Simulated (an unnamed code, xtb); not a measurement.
One start, two levels: Ga(Me)3(NH3) (intended: bonds 3 C–Ga, 9 C–H, 1 Ga–N, 3 H–N), all coordinates scaled by 1.25.

```xyz
17

Ga    -0.0629    -0.0390     0.4707
C     -2.5759     0.3795     0.6096
H     -3.0569     1.0687    -0.4715
H     -2.8900     1.1208     1.7163
H     -3.2879    -0.7851     0.6982
C      1.5090     1.8641     1.1059
H      1.0857     3.0683     0.6136
H      2.7851     1.6602     0.6559
H      1.5920     2.0062     2.4636
C      0.7739    -2.4415     0.6514
H      0.5116    -2.9660     1.8865
H      2.1241    -2.5427     0.4606
H      0.1667    -3.2660    -0.2562
N      0.2813     0.1945    -2.3226
H      1.4983    -0.0323    -2.6070
H     -0.0151     1.3588    -2.7339
H     -0.4389    -0.6486    -2.9409
```
Charge 0, spin multiplicity 1.

With GFN2-xTB as run in xtb the first stationary point (minimum) lies 253.8 kcal/mol below the start; the intended bonds are there; point group C3v.

**Question.** What does PBE0/def2-TZVP, restricted as run in the unnamed code give from the same start?

**Answer.** The same connectivity: the first stationary point (minimum) lies 314.0 kcal/mol below the start; the intended bonds are there; point group C3v.
Bond lengths (Å): Ga1–C2 1.998, Ga1–C6 1.998, Ga1–C10 1.998, Ga1–N14 2.192, C2–H3 1.094, C2–H4 1.094, C2–H5 1.094, C6–H7 1.094, C6–H8 1.094, C6–H9 1.094, C10–H11 1.094, C10–H12 1.094, C10–H13 1.094, N14–H15 1.014 (the first ones only); angles (°): C2–Ga1–C6 117.8, C2–Ga1–C10 117.8, C2–Ga1–N14 98.6, C6–Ga1–C10 117.8, C6–Ga1–N14 98.6, C10–Ga1–N14 98.6, Ga1–C2–H3 112.3, Ga1–C2–H4 110.2, Ga1–C2–H5 112.3, H3–C2–H4 106.8, H3–C2–H5 108.0, H4–C2–H5 106.8, Ga1–C6–H7 112.3, Ga1–C6–H8 112.3 (the first ones only).  Bonds are judged by distance (1.2 times the sum of covalent radii, 1.32 for bridging hydrogen, 1.5 where pieces are held stiffly; atoms across a flat four-ring of two O, N, S or halogen bridges, and doubly bridged s-block atoms, are not joined).
